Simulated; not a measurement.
**The gap of BaTlBr2Cl (perovskite-derived) (P4/mmm): a ladder of methods and an error budget**

The study climbs from cheap functionals to G0W0 on BaTlBr2Cl (perovskite-derived) (P4/mmm) and then asks what each convergence step is worth.

Main program and level: unnamed code; density functionals, hybrids, G0W0, plane waves, PAW.

### 1. Set-up

The structure is tetragonal, space group P4/mmm (No. 123). The conventional cell has a = 6.518 Å, b = 6.518 Å, c = 6.518 Å, α = 90.00°, β = 90.00°, γ = 90.00°. Nearest to Tl lie 8 Br at 4.61 Å and 4 Cl at 4.61 Å. Nearest to Ba lie 2 Cl at 3.26 Å and 4 Br at 3.26 Å. Nearest to Cl lie 2 Ba at 3.26 Å. Nearest to Br lie 2 Ba at 3.26 Å. It derives from BaTlBr3. Farther neighbours and most contacts between anions are not listed.

The start is a generated structure, not a measured one. Spin-orbit coupling is left out unless a step names it. The default PAW set here is soft_2. Its files were made with PBE.

### 2. Relaxing the structure

A relaxation at this level of theory: leftover forces would pass straight into the levels.

This step: DFT, PBEsol-D3(BJ), plane waves, PAW.

The input, input.yaml:

```yaml
crystal:
  lattice:
    - [6.5182877653, 0.0, 0.0]
    - [0.0, 6.5182877653, 0.0]
    - [0.0, 0.0, 6.5182877653]
  atoms:
    - { symbol: Tl, position: [0.0, 0.0, 0.0] }
    - { symbol: Ba, position: [0.5, 0.5, 0.5] }
    - { symbol: Cl, position: [0.5, 0.5, 0.0] }
    - { symbol: Br, position: [0.5, 0.0, 0.5] }
    - { symbol: Br, position: [0.0, 0.5, 0.5] }
kpoints:
  mp_grid: { grid: [4, 4, 4] }
hamiltonian:
  xc: pbesol
  dispersion: d3bj
scf:
  occupations: { method: fermi_dirac, width: 0.02 }
relax:
  f_tol: 0.01
  max_steps: 100
  cell: {}
```

Command:

```bash
$ dft run input.yaml --threads 4 --pin off --max-ram 17510MiB --backend cpu --events-out ev --progress --plain --runs-dir out
```

Numbers of over 12 decimals in the logs are rounded to 6 here.

What it wrote:

```text
Engine: dft, aarch64-unknown-linux-gnu
Pseudopotentials: kind: paw
Pseudopotential: Tl, paw, valence charge 13, recommended cutoff 420 eV (normal), Tl.paw
Pseudopotential: Ba, paw, valence charge 10, recommended cutoff 420 eV (normal), Ba.paw
Pseudopotential: Cl, paw, valence charge 7, recommended cutoff 420 eV (normal), Cl.paw
Pseudopotential: Br, paw, valence charge 7, recommended cutoff 420 eV (normal), Br.paw
Functional definition: PBEsol
  exchange = pbesol_x
  correlation = pbesol_c
Crystal: 5 atoms, lattice volume = 276.950 Å³
Basis set: ecut = 420 eV, 5449 PW (Γ), exchange–correlation on 90×90×90 points (8 copies of the dense FFT grid, shifted against one another)
Bands: 27, of which v1, the nominal top of the filled ones, is band 22 counted from 1 (21 counted from 0)
Symmetry: 16 space group operations
Space group: P4/mmm (ITA 123), of the structure as read, at distance tolerance 6.5e-5 Å
k-points: 18 of 64
Non-local potential: Tl, projectors of the file, l = 0: 2, l = 1: 2, l = 2: 2, l = 3: 1
Non-local potential: Ba, projectors of the file, l = 0: 3, l = 1: 2, l = 2: 2, l = 3: 2
Non-local potential: Cl, projectors of the file, l = 0: 2, l = 1: 2, l = 2: 2
Non-local potential: Br, projectors of the file, l = 0: 2, l = 1: 2, l = 2: 2
PAW form: soft (Blöchl's): semilocal exchange-correlation on the pseudo side does not see the compensation charge
PAW frozen core: Tl, regenerated for the run's functional, and the local potential with it (the file was generated under x = pbe(κ = 0.804, μ = 0.219515), c = pbe(β = 0.066725))
PAW frozen core: Ba, regenerated for the run's functional, and the local potential with it (the file was generated under x = pbe(κ = 0.804, μ = 0.219515), c = pbe(β = 0.066725))
PAW frozen core: Cl, regenerated for the run's functional, and the local potential with it (the file was generated under x = pbe(κ = 0.804, μ = 0.219515), c = pbe(β = 0.066725))
PAW frozen core: Br, regenerated for the run's functional, and the local potential with it (the file was generated under x = pbe(κ = 0.804, μ = 0.219515), c = pbe(β = 0.066725))
PAW one-centre angular grid: Tl, 590 points (default); XC on 64 Gauss nodes
PAW one-centre angular grid: Ba, 194 points (default); XC on 64 Gauss nodes
PAW one-centre angular grid: Cl, 110 points (default); XC on 64 Gauss nodes
PAW one-centre angular grid: Br, 110 points (default); XC on 64 Gauss nodes
Initial density: superposition of atomic densities (neutral atoms: chi_scale 0, normalization atom), corrected by the library's trained network
Initial wavefunctions: pseudopotential atomic-orbital guess
Functional: x = pbesol(κ = 0.804, μ = 0.123457), c = pbesol(β = 0.046)
[...]
relax step   7: F+E_penalty+E_count = -23700.66609211 eV  Δ(F+E_penalty+E_count) = +2.660e-3 eV  max|allowed force component| = 5.206e-30 eV/Å  Δτ_max = 0.0000 Å  P = -0.012 GPa  Ω = 212.846 Å³  stress off target by 2.73e-2 GPa  SCF on the basis re-selected at this cell (its energy is not comparable with the rows above)  (6 SCF iters)
basis re-selected at this cell: Δ(F+E_penalty+E_count) = +2.660e-3 eV, ΔP = -0.006 GPa vs the last step (what re-selecting the basis moved, of the pressure what is left beyond the Pulay correction that the steps carried, after the strain that the cell walked since its last selection, with what the two solves' SCF thresholds leave and, on support functions, any second-order correction that the steps lacked; it is no measure of the basis error at this ecutwfc). The dense FFT grid was sized anew with the basis: this SCF ran on 45×45×40 points, the steps before it on 45×45×45, so part of this shift can come from that change (see relax.cell in the input reference). [rest of the remark cut]
SCF converged after 6 iterations
Free energy (F): -23700.666092 eV
Harris-Foulkes:  -23700.666092 eV  (|F-HF|=2.91e-11)
Internal energy: -23700.666092 eV  (E = F + TS)
E sigma→0 (E₀):  -23700.666092 eV
Fermi energy:    2.927758 eV
--- Per-component energies (eV) ---
  E_band       = -247.254483
  E_kinetic    = 929.319108
  E_local      = -2484.237853  (includes V_loc(G=0)·N_el)
  E_nonlocal   = 549.023764
  E_hartree    = 846.576586
  E_xc         = -1025.367532
  E_vxc        = -607.005922  (∫ρ·V_xc dr)
  E_paw        = -20203.212244  (= ΣΔE_a)
  E_vpaw       = -327.506786  (= ΣTr[D̂ρ^β])
  E_aug_tail   = 0.000125  (compensation charges beyond the density's cutoff)
  E_ewald      = -2312.094028
  E_disp       = -1.126690  (pairwise vdW)
  E_core_change = 0.452671  (= ΣΔE_core)
  E_smearing   = -0.000000  (= −TS)
  E_closure    = -0.000000  (closes the sum)
  Σ components = -23700.666092   (vs F -23700.666092, Δ=0.00e0)
--- Forces (eV/Å), atoms counted from 1 ---
  atom   1  Tl    -0.00000000    -0.00000000     0.00000000
  atom   2  Ba     0.00000000     0.00000000     0.00000000
  atom   3  Cl     0.00000000     0.00000000     0.00000000
  atom   4  Br    -0.00000000     0.00000000     0.00000000
  atom   5  Br     0.00000000    -0.00000000     0.00000000
  max |Σ_I F_I| component: 5.52e-30 eV/Å
--- Stress (GPa, compression-positive) ---
       -0.005075       0.000000       0.000000
        0.000000      -0.005075       0.000000
        0.000000       0.000000      -0.027295
  P = ⅓ Tr σ = -0.0125 GPa (-0.125 kbar)
--- Relaxed structure (6 steps of the walk, 6 accepted, 1 SCFs on fresh bases) ---
  F+E_penalty+E_count = -23700.66609211 eV   max|allowed force component| = 5.206e-30 eV/Å   (the final SCF, on the basis selected at the relaxed cell)
  cell:  # Å, volume = 212.8458 Å³
    - [6.090056, 0, 0.0]
    - [0, 6.090056, 0.0]
    - [0.0, 0.0, 5.738820]
  atoms:
    - { symbol: Tl, position: [0, 0, 0.0] }
    - { symbol: Ba, position: [0.5, 0.5, 0.5] }
    - { symbol: Cl, position: [0.5, 0.5, 0.0] }
    - { symbol: Br, position: [0.5, 0, 0.5] }
    - { symbol: Br, position: [0, 0.5, 0.5] }
```

Wall time 14 s (4 threads of Arm Neoverse V1, shared host); peak memory 0.67 GiB; 51 s of CPU time.

Relaxation path:

| step | energy less that of the first step (eV) | largest force component (eV/Å) | pressure (GPa) | volume (Å³) |
| --- | --- | --- | --- | --- |
| 1 | 0.0000 | 0.0000 | -2.78 | 276.95 |
| 2 | -0.3785 | 0.0000 | -2.33 | 254.70 |
| 3 | -0.6993 | 0.0000 | -1.29 | 229.83 |
| 4 | -0.7731 | 0.0000 | 0.45 | 208.57 |
| 5 | -0.7830 | 0.0000 | -0.08 | 213.61 |
| 6 | -0.7837 | 0.0000 | -0.01 | 212.85 |
| 7* | -0.7810 | 0.0000 | -0.01 | 212.85 |

Relaxation steps marked * repeat the geometry before them on a plane-wave basis chosen anew for their cell, so energy and pressure can jump there.

Forces are held to the 16 operations that the run works with; a distortion that breaks them can't arise in this run.

| conventional cell, symmetrised | before | after | change |
| --- | --- | --- | --- |
| a (Å) | 6.518 | 6.090 | -6.6 % |
| b (Å) | 6.518 | 6.090 | -6.6 % |
| c (Å) | 6.518 | 5.739 | -12.0 % |
| volume (Å³/atom) | 55.39 | 42.57 | -23.1 % |

The relaxed structure:

```xyz
5
Lattice="6.0901 0.0000 0.0000 0.0000 6.0901 0.0000 0.0000 0.0000 5.7388" Properties=species:S:1:pos:R:3 pbc="T T T"
Tl    0.0000    0.0000    0.0000
Ba    3.0450    3.0450    2.8694
Cl    3.0450    3.0450    0.0000
Br    3.0450    0.0000    2.8694
Br    0.0000    3.0450    2.8694
```

### 3. PBEsol bands

Levels along a band path, at the cheap level, show where the edges lie and whether the meshes to come will hold them.

This step: DFT, PBEsol, plane waves, PAW.

The input, input.yaml:

```yaml
crystal:
  lattice:
    - [6.0900558048, 0.0, 0.0]
    - [0.0, 6.0900558048, 0.0]
    - [0.0, 0.0, 5.7388201845]
  atoms:
    - { symbol: Tl, position: [0.0, 0.0, 0.0] }
    - { symbol: Ba, position: [0.5, 0.5, 0.5] }
    - { symbol: Cl, position: [0.5, 0.5, 0.0] }
    - { symbol: Br, position: [0.5, 0.0, 0.5] }
    - { symbol: Br, position: [0.0, 0.5, 0.5] }
kpoints:
  mp_grid: { grid: [4, 4, 4] }
  band_path:
    path:
      - [[0.0, 0.0, 0.0], [0.0, 0.5, 0.0], [0.5, 0.5, 0.0], [0.0, 0.0, 0.0], [0.0, 0.0, 0.5], [0.0, 0.5, 0.5], [0.5, 0.5, 0.5], [0.0, 0.0, 0.5]]
      - [[0.0, 0.5, 0.0], [0.0, 0.5, 0.5]]
      - [[0.5, 0.5, 0.0], [0.5, 0.5, 0.5]]
    npoints: 10
hamiltonian:
  xc: pbesol
scf:
  occupations: { method: fermi_dirac, width: 0.02 }
  n_extra_bands: 5
output:
  eigenvalues: true
  forces: true
  stress: true
  write_density: true
  write_potential: true
  elf: true
  volumetric_format: npy
```

What it wrote:

```text
[...]
Crystal: 5 atoms, lattice volume = 212.846 Å³
Basis set: ecut = 420 eV, 4151 PW (Γ), exchange–correlation on 90×90×80 points (8 copies of the dense FFT grid, shifted against one another)
Bands: 27, of which v1, the nominal top of the filled ones, is band 22 counted from 1 (21 counted from 0)
Symmetry: 16 space group operations
[...]
k-points: 18 of 64
[...]
SCF iter   1: F=—  HF=-23699.548809 eV  |F-HF|=—  |Δ(HF+E_count)|=         —  Δρ=2.28e-3  dr2=2.35e-2  ethr=1.77e-3  ⟨swp⟩=11.7  Hψ=2878  notcnv=0
[...]
SCF iter   6: F=-23699.539403 eV  HF=-23699.539402 eV  |F-HF|=2.38e-7  |Δ(HF+E_count)|=   2.31e-6  Δρ=5.69e-6  dr2=7.24e-8  ethr=2.27e-10  ⟨swp⟩=14.2  Hψ=4336  notcnv=0
SCF 1 converged in 6 iterations: F = -23699.539403 eV  dr2 = 7.24e-8
[...]
NSCF: frozen V_eff on 93 k-points
SCF converged after 6 iterations
Free energy (F): -23699.539403 eV
[...]
Internal energy: -23699.539403 eV  (E = F + TS)
E sigma→0 (E₀):  -23699.539403 eV
Fermi energy:    2.927637 eV
[...]
--- Stress (GPa, compression-positive) ---
        0.813808       0.000000      -0.000000
        0.000000       0.813808      -0.000000
       -0.000000      -0.000000       0.795089
  P = ⅓ Tr σ = 0.8076 GPa (8.076 kbar)
--- Band table (eV; the first three rows and the last of 18) ---
  k-point 0: bands = [... 18 lower, 1.0515, 1.2286, 1.3658, 1.3658, 5.8004, 5.8004, 5.9194, 6.5510, ... 1 higher]
  k-point 1: bands = [... 18 lower, 0.8886, 0.9919, 1.3555, 1.3555, 4.9922, 5.5331, 5.5331, 6.6143, ... 1 higher]
  k-point 2: bands = [... 18 lower, 0.9346, 0.9878, 1.3503, 1.3503, 4.4083, 5.3303, 5.3303, 6.6833, ... 1 higher]
  k-point 17: bands = [... 18 lower, 0.0695, 1.3018, 1.3018, 1.4183, 5.6902, 5.6902, 5.7101, 8.4240, ... 1 higher]
```

Elapsed: 5 s, on 4 threads; peak memory 0.66 GiB; 19 s of CPU time.

The column dr2 measures how far the density is from self-consistency, as an energy; F and HF (Harris–Foulkes) agree once it is small.

This step gave:

* pressure: 0.8076 GPa
* filled bands: 22
* gap: 2.990 eV
* valence top at: A
* conduction bottom at: Z
* least direct gap: 3.058 eV

The gap is indirect, with the least direct gap 0.07 eV higher.

The electronic bands at the labelled points (eV, zero at the top of the highest nominally filled band):

| point | band 19 | band 20 | band 21 | band 22 | band 23 | band 24 | band 25 | band 26 |
| --- | --- | --- | --- | --- | --- | --- | --- | --- |
| Γ | -0.37 | -0.19 | -0.05 | -0.05 | 4.38 | 4.38 | 4.50 | 5.13 |
| halfway | -0.48 | -0.44 | -0.20 | -0.08 | 3.66 | 4.25 | 4.30 | 5.37 |
| X | -0.51 | -0.46 | -0.20 | -0.10 | 3.18 | 4.15 | 4.15 | 5.42 |
| halfway | -0.64 | -0.56 | -0.23 | -0.19 | 3.38 | 3.84 | 3.97 | 5.90 |
| M | -0.61 | -0.61 | -0.25 | 0.00 | 3.58 | 3.58 | 3.80 | 6.57 |
| halfway | -0.66 | -0.49 | -0.29 | -0.22 | 3.59 | 3.94 | 4.12 | 5.88 |
| Γ | -0.37 | -0.19 | -0.05 | -0.05 | 4.38 | 4.38 | 4.50 | 5.13 |
| halfway | -0.53 | -0.43 | -0.06 | -0.06 | 3.57 | 4.11 | 4.11 | 5.20 |
| Z | -0.48 | -0.43 | -0.07 | -0.07 | 2.99 | 3.91 | 3.91 | 5.26 |
| halfway | -0.59 | -0.58 | -0.24 | -0.11 | 3.35 | 3.82 | 3.92 | 5.75 |
| R | -0.72 | -0.68 | -0.15 | -0.09 | 3.73 | 3.74 | 3.94 | 6.44 |
| halfway | -0.83 | -0.31 | -0.19 | -0.10 | 3.97 | 4.00 | 4.08 | 6.76 |
| A | -1.35 | -0.12 | -0.12 | 0.00 | 4.27 | 4.27 | 4.29 | 7.01 |
| halfway | -0.80 | -0.32 | -0.26 | -0.24 | 3.63 | 3.81 | 4.12 | 6.16 |
| Z | -0.48 | -0.43 | -0.07 | -0.07 | 2.99 | 3.91 | 3.91 | 5.26 |
| jump to X | -0.51 | -0.46 | -0.20 | -0.10 | 3.18 | 4.15 | 4.15 | 5.42 |
| halfway | -0.61 | -0.59 | -0.25 | -0.13 | 3.55 | 3.91 | 3.93 | 5.91 |
| R | -0.72 | -0.68 | -0.15 | -0.09 | 3.73 | 3.74 | 3.94 | 6.44 |
| jump to M | -0.61 | -0.61 | -0.25 | 0.00 | 3.58 | 3.58 | 3.80 | 6.57 |
| halfway | -1.04 | -0.25 | -0.25 | 0.00 | 3.88 | 3.88 | 4.05 | 6.93 |
| A | -1.35 | -0.12 | -0.12 | 0.00 | 4.27 | 4.27 | 4.29 | 7.01 |

Electrostatic potential energy in the ac plane at fractional y = 0.500, with atoms of Ba and Cl and Br within 0.2 Å of it. With pseudopotentials it is smooth inside the atoms' cores, unlike the true potential.

Ten even steps from '_' (-54 eV) to '@' (8 eV), each cell a mean:
```
@@@@@@@@@@@@##::__..==%%@@@@@@@@@@
@@@@@@@@@@@@%%**==++##@@@@@@@@@@@@
@@@@@@@@@@@@@@%%%%%%@@@@@@@@@@@@@@
@@@@@@@@@@@@@@@@@@@@@@@@@@@@@@@@@@
@@@@@@@@@@@@%%%%####%%@@@@@@@@@@@@
++##%%@@@@%%##++====**%%@@@@@@%%++
__..**@@@@%%++--::::==**%%@@%%==__
____==%%@@##==::::::--++%%@@##..__
____++%%@@##==::::::--**%%@@%%--__
..==%%@@@@%%**==----++##%%@@@@**::
%%%%@@@@@@@@%%******##%%@@@@@@@@%%
@@@@@@@@@@@@@@%%%%%%@@@@@@@@@@@@@@
@@@@@@@@@@@@@@@@@@@@@@@@@@@@@@@@@@
@@@@@@@@@@@@@@##**##%%@@@@@@@@@@@@
@@@@@@@@@@@@%%==::::**@@@@@@@@@@@@
@@@@@@@@@@@@**::____--%%@@@@@@@@@@
```
Columns run along a (6.1 Å; values clipped at the 3rd and 97th percentile), rows up along c (5.7 Å). Atoms in or near the plane, at fractional coordinates: Ba at (0.50, 0.50), Cl at (0.50, 0.00), Br at (0.00, 0.50).

Valence density in the ac plane at fractional y = 0.500, with atoms of Ba and Cl and Br within 0.2 Å of it. It is the smooth field of the valence electrons, not physical close to the nuclei.

Values in e/Å³, 9 rows by 16 columns, each cell a mean:
```
0.0 0.0 0.0 0.0 0.1 0.4 1.1 1.5 1.4 1.4 0.7 0.2 0.0 0.0 0.0 0.0
0.0 0.0 0.0 0.0 0.0 0.1 0.3 0.5 0.6 0.4 0.2 0.1 0.0 0.0 0.0 0.0
0.4 0.3 0.2 0.1 0.1 0.1 0.3 0.5 0.5 0.4 0.2 0.1 0.1 0.1 0.2 0.3
0.9 1.0 0.6 0.2 0.2 0.4 1.0 1.2 1.1 1.2 0.7 0.2 0.2 0.4 0.8 1.0
0.4 1.0 0.9 0.3 0.2 0.7 1.3 0.8 0.6 1.2 1.0 0.4 0.2 0.5 1.1 0.7
0.9 0.8 0.4 0.2 0.1 0.3 0.8 1.1 1.1 1.0 0.5 0.2 0.1 0.3 0.6 0.9
0.2 0.2 0.1 0.0 0.0 0.1 0.2 0.3 0.3 0.2 0.1 0.1 0.0 0.1 0.1 0.2
0.0 0.0 0.0 0.0 0.1 0.2 0.5 0.9 1.0 0.7 0.3 0.1 0.0 0.0 0.0 0.0
0.0 0.0 0.0 0.0 0.1 0.4 1.3 1.4 1.0 1.5 0.8 0.2 0.1 0.0 0.0 0.0
```
Columns run along a (6.1 Å), rows up along c (5.7 Å). Atoms in or near the plane, at fractional coordinates: Ba at (0.50, 0.50), Cl at (0.50, 0.00), Br at (0.00, 0.50).

### 4. PBEsol+SOC

The many-body steps leave out spin-orbit coupling, so its effect is taken from a two-component run, with twice the bands.

This step: DFT, PBEsol with spin-orbit coupling, plane waves, PAW.

input.yaml, the sections that differ from step 3:

```yaml
kpoints:
  mp_grid: { grid: [4, 4, 4] }
  band_path:
    path:
      - [0.0, 0.0, 0.0]
      - [0.0, 0.5, 0.0]
      - [0.5, 0.5, 0.0]
      - [0.0, 0.0, 0.5]
      - [0.0, 0.5, 0.5]
      - [0.5, 0.5, 0.5]
    npoints: 1
scf:
  occupations: { method: fixed }
  n_extra_bands: 10
magnetization:
  noncollinear: true
  spin_orbit: true
# crystal, hamiltonian, output: as in step 3
```

What it wrote:

```text
[...]
non-collinear run that drives no moment, with spin-orbit: no starting moment large enough to seed its density (crystal.atoms[].spin), no starting occupations that ask for one, no magnetisation constraint and no magnetic field, so the semilocal B_xc is pinned to zero
Crystal: 5 atoms, lattice volume = 212.846 Å³
[...]
k-point 0: bands = [... 40 lower, 1.3966, 1.3966, 1.5311, 1.5311, 4.7215, 4.7215, 6.1904, 6.1904, ... 6 higher]
  k-point 1: bands = [... 40 lower, 1.2530, 1.2530, 1.5270, 1.5270, 4.3426, 4.3426, 5.5121, 5.5121, ... 6 higher]
  k-point 2: bands = [... 40 lower, 1.2474, 1.2474, 1.5261, 1.5261, 3.9647, 3.9647, 5.1262, 5.1262, ... 6 higher]
  k-point 17: bands = [... 40 lower, 1.3174, 1.3174, 1.4805, 1.4805, 4.7013, 4.7013, 6.0327, 6.0327, ... 6 higher]
[key lines of the parts left out:]
SCF converged after 9 iterations
Magnetization: |M| = 0.0000 μB,  M = (+0.0000, +0.0000, +0.0000) μB
Free energy (F): -23739.715156 eV
Fermi energy:    1.531144 eV
P = ⅓ Tr σ = 0.7800 GPa (7.800 kbar)
```

Wall time 21 s (4 threads); peak memory 1.3 GiB; 83 s of CPU time.

Numbers from this step:

```
pressure             : 0.7800 GPa
gap                  : 2.434 eV
valence top at       : Γ
conduction bottom at : Z
least direct gap     : 2.439 eV
```

The gap stands −0.56 eV against PBEsol, and the valence top moves to Γ.

### 5. r2SCAN

r2SCAN sits between gradient functionals and hybrids in what it does to gaps, at little more than semilocal cost.

This step: DFT, r2SCAN, plane waves, PAW.

Changes to input.yaml since step 4:

```diff
@@ -23,9 +23,6 @@
 hamiltonian:
-  xc: pbesol
+  xc: r2scan
 scf:
   occupations: { method: fixed }
-  n_extra_bands: 10
-magnetization:
-  noncollinear: true
-  spin_orbit: true
+  n_extra_bands: 5
 output:
@@ -34,5 +31 @@
   stress: true
-  write_density: true
-  write_potential: true
-  elf: true
-  volumetric_format: npy
```

What it wrote:

```text
[...]
Crystal: 5 atoms, lattice volume = 212.846 Å³
Basis set: ecut = 500 eV, 5429 PW (Γ), exchange–correlation on 180×180×180 points (64 copies of the dense FFT grid, shifted against one another)
Bands: 27, of which v1, the nominal top of the filled ones, is band 22 counted from 1 (21 counted from 0)
Symmetry: 16 space group operations
[...]
k-points: 18 of 64
[...]
k-point 0: bands = [... 18 lower, 0.7624, 0.9299, 1.0960, 1.0960, 6.0063, 6.0063, 6.1490, 6.9113, ... 1 higher]
  k-point 1: bands = [... 18 lower, 0.6135, 0.7041, 1.0866, 1.0866, 5.2268, 5.7412, 5.7412, 6.9786, ... 1 higher]
  k-point 2: bands = [... 18 lower, 0.6480, 0.7110, 1.0812, 1.0812, 4.6403, 5.5368, 5.5368, 7.0522, ... 1 higher]
  k-point 17: bands = [... 18 lower, -0.1839, 0.9993, 0.9993, 1.1317, 5.8833, 5.8833, 5.9156, 8.8364, ... 1 higher]
[key lines of the parts left out:]
SCF converged after 6 iterations
Free energy (F): -24101.164723 eV
Fermi energy:    1.131656 eV
P = ⅓ Tr σ = 1.6948 GPa (16.948 kbar)
```

Elapsed: 5.8 s, on 4 threads; peak memory 0.93 GiB.

This step gave:

```yaml
pressure: 1.695 GPa
gap: 3.509 eV
valence_top_at: A
conduction_bottom_at: Z
least_direct_gap: 3.559 eV
```

The gap stands +0.52 eV against PBEsol.

(Part 1 of 2 ends here.)

[Paths, hosts, dates, memory and timing lines, banners, echoed tables and standing remarks are left out of the program output.]

[Logs are printed without paths, hosts, clocks, repeated set-up lines and the standing remarks that a program may print on its own settings, such as how far it seeks lower states.]

[Runs of the session that timed out or met a known fault of the program may be left out.]

[Cells called generated may have been cut or substituted from an entry of the Crystallography Open Database or the Materials Project.]

[Hosts, paths, dates, database ids (printed as entryN), source tags and the programs' standing remarks are cut or masked in the printed files.]
